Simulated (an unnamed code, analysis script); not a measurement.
# CrI2: exchange from constrained states, part 2 of 2

Aim: the energy that it costs to turn one moment of CrI2 against the others.

unnamed code; LDA with U = 3.5 eV on Cr d (ortho-atomic projectors), PAW set soft_1 (files made for PBE).

So far. Step 2 (Two spin channels first): The run ends antiferromagnetic, with a net moment of 0 μB a cell. Only this order was typed.

### Step 3. The batch

Level of this step: unnamed-code DFT on spinors, a batch of states with constrained moment directions; LDA+U, PAW set soft_1; PAW set soft_1 (unnamed code).

A canted state is in general not stationary, so a lock holds the direction of each moment by a field that the run finds for itself, with a floor under its size so that it cannot collapse. One batch solves all states on one mesh, so that their energies can be subtracted.

The input counts atoms from 0. Atom 1 (Cr) is the turned one, and with it all its lattice images.

input.yaml

```yaml
crystal:
  lattice:
    - [3.935452, -1.973483, 0.0]
    - [7.870904, 3.946966, 0.0]
    - [-3.472495, 0.0, 7.313896]
  atoms:
    - { symbol: Cr, position: [0.0, 0.0, 0.0], spin: 3.75, spin_axis: [0.0, 0.0, 1.0] }
    - { symbol: Cr, position: [0.0, 0.5, 0.0], spin: 3.75, spin_axis: [0.0, 0.0, -1.0] }
    - { symbol: I, position: [0.276363, 0.1381815, 0.776738] }
    - { symbol: I, position: [0.276363, 0.6381815, 0.776738] }
    - { symbol: I, position: [0.723637, 0.3618185, 0.223262] }
    - { symbol: I, position: [0.723637, 0.8618185, 0.223262] }
kpoints:
  mp_grid: { grid: [5, 3, 3] }
hamiltonian:
  xc: lda
  hubbard:
    projectors: ortho-atomic
    sites: [{ species: Cr, l: d, u_eff: 3.5 }]
  pseudopotentials: { kind: paw, paw: { folder: soft_1 }, xc_functional: pbe }
scf:
  occupations: { method: fermi_dirac, width: 0.05 }
  max_iter: 120
  convergence: { dr2_threshold: 1.0e-08 }
basis:
  ecutwfc: 420.0
magnetization:
  noncollinear: true
magnetic_configurations:
  lock: { kind: ray, floor_fraction: 0.25 }
  seed: rotate
  angular_fan:
    site: 1
    rotation_axis: [0, 1, 0]
    angles_deg: [0, 15, 30, 60, 90, 120, 150, 180]
checkpoint:
  read: start
```

Launch:

```
$ dft run input.yaml --threads 4 --pin off --max-ram 8192MiB --backend cpu --events-out ev --progress --plain --runs-dir out
```

Numbers of over 12 decimals in the logs are rounded to 6 here.

What it wrote:

```text
Warning: checkpoint.read: spin treatment differs: saved collinear, current noncollinear; the saved charge density seeds this run and the saved magnetisation is carried along the axis that this deck's starting moments share; the saved density holds an absolute magnetisation of 8.9e0 μB; saved orbitals are not carried; the saved PAW projector densities are carried along that axis; the saved DFT+U occupations are carried along that axis
[...]
davidson cushion auto → off  (block headroom 20 ≥ Hubbard manifold empty extent 10; pin scf.eigensolver.cushion to override)
Crystal: 6 atoms, lattice volume = 227.215 Å³
Basis set: ecut = 420 eV, 4435 PW (Γ)
Bands: 116, of which v1, the nominal top of the filled ones, is band 96 counted from 1 (95 counted from 0)
Symmetry: 2 space group operations
k-points: 23 of 45
[...]
Starting moments: Σ|m| = 7.5 μB on 2 of 6 sites; this step starts from the density that it was given
[...]
iter 1 solved again at ethr=4.40e-6 eV; its pass at ethr=1.00e-1 eV (dr2=4.23e-3 eV) is discarded
SCF iter   1: F=-36067.657933 eV  HF=-36067.657933 eV  |F-HF|=1.62e-8  |Δ(HF+E_count)|=         —  Δρ=3.73e-6  dr2=2.49e-8  dr2_m=1.78e-9  ethr=4.40e-6  |M|=1.44e-8 ∫|m|=8.88e0 μB  |m|>n=0.0e0 m-floor=0.0e0 τ_xc=1.1e-28  β_m=0.30  ⟨swp⟩=15.2  Hψ=23566  notcnv=0  reapply=20
eigensolver tolerance schedule: the retry pair's looser diagonalisation over-reported the residual by 169595.61 of it (diagonalisation noise at an unbounded share of the residual, at the tolerance the schedule requests for it); recorded, not acted on — ethr = c·dr2/N_el stays at c = 1.0e-1
[...]
spin=Noncollinear: Resta preconditioning applied to the charge; magnetization (m_x, m_y, m_z) channels mix plain (no charge-response kernel on spin).
[...]
SCF iter   2: F=-36067.657936 eV  HF=-36067.657936 eV  |F-HF|=4.15e-10  |Δ(HF+E_count)|=   3.54e-6  Δρ=1.14e-6  dr2=2.03e-9  dr2_m=2.10e-10  ethr=3.15e-12 (applied; sched 2.08e-12)  |M|=3.01e-12 ∫|m|=8.88e0 μB  |m|>n=0.0e0 m-floor=0.0e0 τ_xc=2.8e-30  ⟨swp⟩=2.1  Hψ=16823  notcnv=0
SCF 1 converged in 2 iterations: F = -36067.657936 eV  dr2 = 2.03e-9
[...]
── magnetic configuration reference member: converged ──
── magnetic configuration member 1/8: fan1.0 ──
[...]
SCF 1 converged in 2 iterations: F = -36067.657936 eV  dr2 = 2.32e-9
── member 1 fan1.0: converged ──
── magnetic configuration member 2/8: fan1.15 ──
[...]
SCF 1 converged in 8 iterations: F = -36067.658099 eV  dr2 = 3.01e-10
── member 2 fan1.15: converged ──
── magnetic configuration member 3/8: fan1.30 ──
[...]
SCF 1 converged in 8 iterations: F = -36067.658576 eV  dr2 = 5.36e-10
── member 3 fan1.30: converged ──
── magnetic configuration member 4/8: fan1.60 ──
[...]
SCF 1 converged in 9 iterations: F = -36067.660308 eV  dr2 = 1.92e-9
── member 4 fan1.60: converged ──
── magnetic configuration member 5/8: fan1.90 ──
[...]
SCF 1 converged in 9 iterations: F = -36067.662643 eV  dr2 = 7.56e-9
── member 5 fan1.90: converged ──
── magnetic configuration member 6/8: fan1.120 ──
[...]
SCF 1 converged in 10 iterations: F = -36067.664939 eV  dr2 = 1.14e-9
[...]
── member 6 fan1.120: converged ──
── magnetic configuration member 7/8: fan1.150 ──
[...]
SCF 1 converged in 10 iterations: F = -36067.666597 eV  dr2 = 8.21e-10
── member 7 fan1.150: converged ──
── magnetic configuration member 8/8: fan1.180 ──
Symmetry: 4 space group operations
k-points: 23 of 45 (irreducible under 2 space group operations)
[...]
SCF 1 converged in 8 iterations: F = -36067.667198 eV  dr2 = 5.84e-10
── member 8 fan1.180: converged ──
SCF converged after 2 iterations
Stability not checked: this state was not tested for a lower state beside it, because a magnetisation constraint still acts at the end of the SCF (magnetization_constraint; see scf.lower_state_search)
Magnetization: |M| = 0.0000 μB,  M = (-0.0000, -0.0000, +0.0000) μB
Absolute magnetization: 8.8510 μB (∫|m|, with the PAW one-centre terms)
  site 0: m = (-0.0000, +0.0000, +3.7477) μB, |m| = 3.7477 μB  (R = 1.13 Å)
  site 1: m = (-0.0000, -0.0000, -3.7477) μB, |m| = 3.7477 μB  (R = 1.13 Å)
  site 2: m = (+0.0000, -0.0000, +0.0073) μB, |m| = 0.0073 μB  (R = 1.13 Å)
  site 3: m = (+0.0000, -0.0000, -0.0073) μB, |m| = 0.0073 μB  (R = 1.13 Å)
  site 4: m = (+0.0000, -0.0000, -0.0073) μB, |m| = 0.0073 μB  (R = 1.13 Å)
  site 5: m = (+0.0000, -0.0000, +0.0073) μB, |m| = 0.0073 μB  (R = 1.13 Å)
--- Magnetisation constraints (ε_frz = 1.0e-4 eV) ---
  site  kind           target                      achieved (μB)             |Δ|max (μB)  g (eV/μB)                     λ_eff  esc  ok   flags
  0     per_site_axis  ê (+0.000, +0.000, +1.000)  (-0.000, +0.000, +3.748)  1.19e-14     (-2.4e-14, +4.7e-16, +0.0e0)  1.000  0    yes
  1     per_site_axis  ê (+0.000, +0.000, -1.000)  (-0.000, -0.000, -3.748)  3.57e-14     (-7.1e-14, -1.7e-14, +0.0e0)  1.000  0    yes
Free energy (F): -36067.657936 eV
[...]
Internal energy: -36067.657935 eV  (E = F + TS)
E sigma→0 (E₀):  -36067.657936 eV
Entropy (-TS):   -0.000002 eV (-0.000 meV/atom)
Fermi energy:    5.269093 eV
[...]
--- Hubbard shell moments (per corrected site; Tr N, ν in electrons; μ in μ_B) ---
  shell 0: Tr N=4.7883  μ_S=(-0.0000, +0.0000, +4.1050)  μ_L=(+0.0000, +0.0000, -0.0000)  μ=(+0.0000, +0.0000, +4.1050)  ν=0.0000 along (-0.000, -0.000, +1.000)
  shell 1: Tr N=4.7883  μ_S=(-0.0000, -0.0000, -4.1050)  μ_L=(+0.0000, +0.0000, +0.0000)  μ=(+0.0000, +0.0000, -4.1050)  ν=0.0000 along (-0.000, -0.000, -1.000)
--- Band table (eV; the first three rows and the last of 23) ---
  k-point 0: bands = [... 92 lower, 4.1420, 4.1420, 4.5886, 4.5886, 6.3509, 6.3509, 8.0060, 8.0060, ... 16 higher]
  k-point 1: bands = [... 92 lower, 4.0673, 4.0673, 4.6462, 4.6462, 6.4542, 6.4542, 8.1064, 8.1064, ... 16 higher]
  k-point 2: bands = [... 92 lower, 4.1917, 4.1917, 4.5963, 4.5963, 6.0352, 6.0352, 8.5026, 8.5026, ... 16 higher]
  k-point 22: bands = [... 92 lower, 3.6999, 3.6999, 4.3859, 4.3859, 6.3124, 6.3124, 8.2860, 8.2860, ... 16 higher]
Occupation matrices written to <dir>
--- Magnetic configurations: 8 members + reference (common group order 2, 23 k-points under it; ray lock λ = 1 eV/μ_B², moment radius default, seed rotate, symmetry detected) ---
  F: the free energy, without the constraint's penalty, at the texture the member reached; Δ(F+E_count)@target: (F + electron-count term + first-order target correction) against the reference's — the energy at the target texture, the difference a fit consumes
  member                      status             F (eV) Δ(F+E_count)@target (meV)  max|Δm| μB  max|g| eV/μB  outer  esc   |G|
  reference                converged     -36067.6579364                    +0.000    3.57e-14      7.15e-14      0    0     2
  fan1.0                   converged     -36067.6579364                    -0.000    1.09e-14      2.18e-14      0    0     2
  fan1.15                  converged     -36067.6580993                    -0.163     1.68e-4       3.35e-4      0    0     2
[...]
fan1.120                 converged     -36067.6649392                    -7.002     5.22e-4       1.04e-3      0    0     2
[...]
no lower state was looked for behind 9 of the runs: none is made under a magnetisation constraint held to the close
```

The job ended after 5.9 min (4 threads of Arm Neoverse V2, shared host; peak memory 2 GiB).

The batch gives an energy and a set of moments for each member that converges.

### Step 4. Reading the batch

All numbers here come from the batch. Energies are free energies plus the run's first-order correction to the targets, less the reference.

```csv
angle (°),energy (meV a cell),turned moment (μB)
0,0.00,3.748
15,-0.16,3.748
30,-0.64,3.749
60,-2.37,3.752
90,-4.70,3.756
120,-7.00,3.760
150,-8.66,3.763
180,-9.26,3.764
```

A fit E(θ) = A (1 − cos θ) + B sin²θ to the 7 turned states whose moment kept its size within 15 % gives A = -4.63 meV and B = -0.0737 meV, with an r.m.s. miss under 0.01 meV. A > 0 favours the reference's alignment.

### Step 5. Summary of results

```json
{
 "energy at 180°": "-9.26 meV a cell",
 "turned moment": "3.75 μB at 0°, 3.76 μB at 180°",
 "bilinear term A": "-4.63 meV",
 "biquadratic term B": "-0.0737 meV"
}
```

**Reading.** Turning by 180° lowers the energy by 9.26 meV, so the antiferromagnetic reference is not the lowest state. The turned moment keeps its size within 0.44 %. The biquadratic term is 1.6 % of the bilinear one, so a Heisenberg term alone does well. With two magnetic atoms a cell and E = −Σ J e·e over ordered pairs, the couplings of one atom to all images of the other sum to 2.32 meV. Spin–orbit coupling is switched off, and couplings of the turned atom to its own lattice images don't enter, since these turn with it.

[Logs and program files are shortened in this print: banners, set-up blocks, solver, clock and traceback lines can be left out without a mark of their own.]

[Logs are printed without paths, hosts, clocks, repeated set-up lines and the standing remarks that a program may print on its own settings, such as how far it seeks lower states.]

[Hosts, paths, dates, database ids (printed as entryN), source tags and the programs' standing remarks are cut or masked in the printed files.]
